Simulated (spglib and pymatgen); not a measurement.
```cif
data_As2Ce2Rh2
_chemical_formula_sum 'Ce2 As2 Rh2'
_space_group_name_H-M_alt 'P63/mmc'
_space_group_IT_number 194
_space_group_name_Hall '-P 6c 2c'
_cell_length_a 4.27605
_cell_length_b 4.27605
_cell_length_c 7.63230
_cell_angle_alpha 90.000
_cell_angle_beta 90.000
_cell_angle_gamma 120.000
loop_
_atom_site_label
_atom_site_type_symbol
_atom_site_symmetry_multiplicity
_atom_site_Wyckoff_symbol
_atom_site_fract_x
_atom_site_fract_y
_atom_site_fract_z
_atom_site_occupancy
Ce1 Ce 2 a 0.00000 0.00000 0.00000 1
As1 As 2 c 0.33333 0.66667 0.25000 1
Rh1 Rh 2 d 0.66667 0.33333 0.25000 1
```

Question: How many optical modes are there at Γ, of which symmetry, and which show in IR and Raman spectra?

Answer: Point group 6/mmm, 6 atoms in the primitive cell, 18 modes. Γ = 2B1g + 2E2g + 3A2u + B2u + 3E1u + E2u. Acoustic: A2u + E1u. IR active: 2A2u + 2E1u. Raman active: 2E2g. Silent: 2B1g + B2u + E2u. (Labels as in phonopy's character tables, standard setting.)

Coordinates from mp-1183832 of the Materials Project (computed, not measured). By spglib and pymatgen, symprec 0.01 Å.
